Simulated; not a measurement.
Input file for the program: R-B2PLYP/def2-TZVPPD on C2H4 (SMILES C=C) with ghost functions. Files ending in .json are basis or fitting sets from the Basis Set Exchange.

Input for the program:
```yaml
crystal:
  periodic: [false, false, false]
  atoms:
    - {symbol: C, position_ang: [0.27950918, 0.56271247, -0.10739212]}
    - {symbol: C, position_ang: [-0.06631903, -0.69645624, -0.33206844]}
    - {symbol: H, position_ang: [1.30272828, 0.84346806, 0.10968125]}
    - {symbol: H, position_ang: [-0.44663368, 1.36602526, -0.12676840]}
    - {symbol: H, position_ang: [-1.09076349, -0.97664820, -0.54565741]}
    - {symbol: H, position_ang: [0.66027414, -1.49967108, -0.30907797]}
basis:
  gaussian:
    orbitals: def2-TZVPPD.json
    ghost_atoms:
      - {symbol: P, position_ang: [-0.26726450, 0.25700410, 3.32282408]}
      - {symbol: H, position_ang: [-1.46150309, -0.27418411, 2.77633474]}
      - {symbol: H, position_ang: [0.48796966, -0.90717154, 3.03765789]}
      - {symbol: H, position_ang: [-0.57929296, -0.15724043, 4.64578183]}
hamiltonian:
  xc: {name: B2PLYP}
magnetization: {spin_polarized: false}
correlation: {electrons: outside_noble_gas}
scf: {lower_state_search: off}
```

**Question.** Give the final energy of this run.

**Answer.** -78.5415 hartree.
